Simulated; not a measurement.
DFT, PBE, plane waves, the program's default PAW files: BiF3, atoms displaced (from the phase in space group 62, mp-23237) (F12Bi4), 16 atoms. Basis and mesh were picked for this test and aren't claimed converged.

```json
{
  "cell": "6.55, 7.07, 4.67 Å; 90, 90, 90°",
  "distance_to_the_nearest_atom": "2.22 to 2.38 Å",
  "task": "single point",
  "k mesh": "4×4×4",
  "hamiltonian.xc": "pbe",
  "kind_of_files": "paw",
  "scf.occupations.method": "fermi_dirac",
  "scf.occupations.width": "0.05 eV",
  "output.forces": "true",
  "binding of workers (--pin)": "off",
  "k-point pools (--kpoint-pools)": "1",
  "memory maximum (--max-ram)": "8GiB",
  "accuracy": "medium (default)",
  "basis.precision": "auto (default)",
  "basis.xc_grid": "2 (default)",
  "scf.eigensolver.kind": "auto (default)",
  "scf.mixing.algorithm": "auto (default)",
  "scf.mixing.preconditioner": "auto (default)",
  "scf.convergence.dr2_threshold": "2.16355e-07 (default)",
  "scf.lower_state_search": "light (default)",
  "k-points after symmetry": "36",
  "bands_at_the_start": "88",
  "electrons": "144",
  "plane waves at Γ": "4193",
  "cutoff (eV)": "420",
  "FFT grid": "45×48×32",
  "symmetry_operations": "1"
}
```

One run each. The counts of a restarted run leave out the earlier run.

All on 4 threads. Base settings, kept where nothing else is said: earlier_run = none (default) (scf.initial_density.chi_scale, scf.initial_density.normalization, checkpoint.read, checkpoint.density_extrapolation, kpoints.initial_grid not set). The settings tried:
- checkpoint.read = first.ck, earlier_run = first_atom_moved_ang=0 orbitals_saved=true scf.convergence.dr2_threshold=0.001
- checkpoint.read = first.ck, earlier_run = first_atom_moved_ang=0.3 orbitals_saved=false
- checkpoint.read = first.ck, earlier_run = first_atom_moved_ang=0.03 orbitals_saved=false
- scf.initial_density.chi_scale = 0.1
- checkpoint.read = first.ck, earlier_run = first_atom_moved_ang=0.03 orbitals_saved=true, checkpoint.density_extrapolation = none
- the base settings
- checkpoint.read = first.ck, earlier_run = first_atom_moved_ang=0 orbitals_saved=false kpoints.mp_grid.grid=2×2×2
- checkpoint.read = first.ck, earlier_run = first_atom_moved_ang=0 orbitals_saved=false hamiltonian.xc=lda
- checkpoint.read = first.ck, earlier_run = first_atom_moved_ang=0.1 orbitals_saved=false
- checkpoint.read = first.ck, earlier_run = first_atom_moved_ang=0.1 orbitals_saved=false, checkpoint.density_extrapolation = follow_atoms
- checkpoint.read = first.ck, earlier_run = first_atom_moved_ang=0 orbitals_saved=false scf.convergence.dr2_threshold=0.001
- checkpoint.read = first.ck, earlier_run = first_atom_moved_ang=0.1 orbitals_saved=false, checkpoint.density_extrapolation = none
- kpoints.initial_grid = auto
- scf.initial_density.chi_scale = 0, scf.initial_density.normalization = cell

Which settings need the fewest SCF iterations (all cycles of the run, searches included), which the most, and do any fail to converge?

Fewest SCF iterations (all cycles of the run, searches included), with those close behind: checkpoint.read = first.ck, earlier_run = first_atom_moved_ang=0 orbitals_saved=false scf.convergence.dr2_threshold=0.001 (2); checkpoint.read = first.ck, earlier_run = first_atom_moved_ang=0 orbitals_saved=true scf.convergence.dr2_threshold=0.001 (2); checkpoint.read = first.ck, earlier_run = first_atom_moved_ang=0 orbitals_saved=false kpoints.mp_grid.grid=2×2×2 (4). Most among those that reach the base run's result: kpoints.initial_grid = auto (11); checkpoint.read = first.ck, earlier_run = first_atom_moved_ang=0.1 orbitals_saved=false, checkpoint.density_extrapolation = none (11); checkpoint.read = first.ck, earlier_run = first_atom_moved_ang=0.03 orbitals_saved=true, checkpoint.density_extrapolation = none (10); scf.initial_density.chi_scale = 0, scf.initial_density.normalization = cell (10); scf.initial_density.chi_scale = 0.1 (10); checkpoint.read = first.ck, earlier_run = first_atom_moved_ang=0 orbitals_saved=false hamiltonian.xc=lda (9); checkpoint.read = first.ck, earlier_run = first_atom_moved_ang=0.3 orbitals_saved=false (9). All converged.

```json
[
 {"setting": "checkpoint.read = first.ck, earlier_run = first_atom_moved_ang=0 orbitals_saved=false scf.convergence.dr2_threshold=0.001", "SCF iterations (all cycles of the run, searches included)": "2", "applications of H to a band": "37631", "end": "converged"},
 {"setting": "checkpoint.read = first.ck, earlier_run = first_atom_moved_ang=0 orbitals_saved=true scf.convergence.dr2_threshold=0.001", "SCF iterations (all cycles of the run, searches included)": "2", "applications of H to a band": "20304", "end": "converged"},
 {"setting": "checkpoint.read = first.ck, earlier_run = first_atom_moved_ang=0 orbitals_saved=false kpoints.mp_grid.grid=2×2×2", "SCF iterations (all cycles of the run, searches included)": "4", "applications of H to a band": "44820", "end": "converged"},
 {"setting": "checkpoint.read = first.ck, earlier_run = first_atom_moved_ang=0.03 orbitals_saved=false", "SCF iterations (all cycles of the run, searches included)": "6", "applications of H to a band": "53355", "end": "converged"},
 {"setting": "the base settings", "SCF iterations (all cycles of the run, searches included)": "7", "applications of H to a band": "56556", "end": "converged"},
 {"setting": "checkpoint.read = first.ck, earlier_run = first_atom_moved_ang=0.1 orbitals_saved=false", "SCF iterations (all cycles of the run, searches included)": "7", "applications of H to a band": "58564", "end": "converged"},
 {"setting": "checkpoint.read = first.ck, earlier_run = first_atom_moved_ang=0.1 orbitals_saved=false, checkpoint.density_extrapolation = follow_atoms", "SCF iterations (all cycles of the run, searches included)": "7", "applications of H to a band": "58564", "end": "converged"},
 {"setting": "checkpoint.read = first.ck, earlier_run = first_atom_moved_ang=0.3 orbitals_saved=false", "SCF iterations (all cycles of the run, searches included)": "9", "applications of H to a band": "67765", "end": "converged"},
 {"setting": "checkpoint.read = first.ck, earlier_run = first_atom_moved_ang=0 orbitals_saved=false hamiltonian.xc=lda", "SCF iterations (all cycles of the run, searches included)": "9", "applications of H to a band": "68591", "end": "converged"},
 {"setting": "scf.initial_density.chi_scale = 0.1", "SCF iterations (all cycles of the run, searches included)": "10", "applications of H to a band": "66283", "end": "converged"},
 {"setting": "scf.initial_density.chi_scale = 0, scf.initial_density.normalization = cell", "SCF iterations (all cycles of the run, searches included)": "10", "applications of H to a band": "62124", "end": "converged"},
 {"setting": "checkpoint.read = first.ck, earlier_run = first_atom_moved_ang=0.03 orbitals_saved=true, checkpoint.density_extrapolation = none", "SCF iterations (all cycles of the run, searches included)": "10", "applications of H to a band": "70910", "end": "converged"},
 {"setting": "checkpoint.read = first.ck, earlier_run = first_atom_moved_ang=0.1 orbitals_saved=false, checkpoint.density_extrapolation = none", "SCF iterations (all cycles of the run, searches included)": "11", "applications of H to a band": "70429", "end": "converged"},
 {"setting": "kpoints.initial_grid = auto", "SCF iterations (all cycles of the run, searches included)": "11", "applications of H to a band": "54890", "end": "converged"}
]
```

Keys are those of the program.
